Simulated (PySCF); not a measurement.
Gas-phase reaction: MoF6 + O3 ⇌ MoO3 + 6 F

Computed with PySCF and rigid-rotor harmonic-oscillator thermochemistry at 1 bar. † marks an energy on the PBE0/def2-TZVP geometry and frequencies; other levels use their own. MP2 freezes the core. Open shells (unrestricted): F (multiplicity 2); the rest are closed-shell singlets. Spin-orbit splitting is ignored; it lowers the true energy and changes the entropy of F. B3LYP is the form with VWN-RPA correlation. Mo: scalar-relativistic def2 core potential, no spin-orbit coupling. MP2 isn't extrapolated to the basis-set limit. Strong static correlation: O3, MoO3.

```tsv
level	ΔH°(298 K), kJ
B3LYP/def2-TZVP†	___
BLYP/def2-TZVP†	___
HF/def2-TZVP†	609
MP2/def2-SVP†	___
MP2/def2-TZVPP†	___
PBE/def2-SVP	1895
PBE0/def2-SVP†	1604
r2SCAN/def2-TZVP†	1659
ωB97M-V/def2-TZVP†	1571
```

Task: Some entries are withheld; supply them.

Result: 
- B3LYP/def2-TZVP†, ΔH°(298 K), kJ: 1551
- BLYP/def2-TZVP†, ΔH°(298 K), kJ: 1689
- MP2/def2-SVP†, ΔH°(298 K), kJ: 1431
- MP2/def2-TZVPP†, ΔH°(298 K), kJ: 1528
